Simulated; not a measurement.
Final energies of [C3H9SiTe]+ in kcal/mol relative to the state "triplet", each level at its own relaxed geometry (unnamed code in def2-TZVP with def2 ECPs; open shells unrestricted; singlets unrestricted at PBE, unrestricted at r2SCAN, unrestricted at B3LYP (VWN5), unrestricted at PBE0). A few starts can't show that the lowest structure is among them.

A dagger marks a broken-symmetry M_S = 0 solution, which mixes the singlet with higher spin states; where it is the zero, the whole column rests on it.

The multiplicity alone is fixed; the levels may sit in different spatial states of the open shells.

The structure taken as zero, at PBE0/def2-TZVP with def2 ECPs:

```xyz
14

C     -0.2904     1.7500    -0.3916
Si     0.0805     0.0402     0.2264
C      1.5247    -0.7957    -0.5850
C     -1.4040    -1.0390     0.4994
Te     0.9570     0.4779     2.6918
H     -0.6627     1.6485    -1.4181
H     -1.0676     2.2486     0.1903
H      0.5958     2.3862    -0.4265
H      2.4128    -0.1620    -0.6195
H      1.7802    -1.7464    -0.1135
H      1.2337    -1.0101    -1.6204
H     -1.8251    -1.2644    -0.4878
H     -1.1518    -1.9899     0.9723
H     -2.1830    -0.5438     1.0819
```
Charge +1, spin multiplicity 3.

```csv
state,ends at PBE0 as,PBE,r2SCAN,B3LYP (VWN5),PBE0
singlet,bonds of the start (C3v),7.1†,7.5†,6.5†,8.1†
triplet,bonds of the start (C3v),0.0,0.0,0.0,0.0
```

Spin–orbit coupling is left out, which matters for heavy atoms.
singlet at PBE0: With <S²> = 1.01, this M_S = 0 solution mixes singlet and triplet and is not a pure singlet.
